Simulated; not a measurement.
Energy per area of a face: (110) film, 9 layers, bare. Against the bulk crystal on the same in-plane k-mesh (and the ending's molecule); atoms relaxed in the symmetry of the start, in-plane lattice held, smallest surface cell. Spin was allowed only where a name says so.

Candidates: GaN (zinc blende, the less common polytype); InP (zinc blende); SiC (zinc blende, 3C); BP (zinc blende). Spin-orbit coupling is left out.

**Question.** Put the candidates in order of energy per area, lowest first, for PBE run with an electronic-structure code.

**Answer.** InP (zinc blende) (0.59 J/m²), GaN (zinc blende, the less common polytype) (1.7 J/m²), BP (zinc blende) (2.0 J/m²), SiC (zinc blende, 3C) (2.9 J/m²)
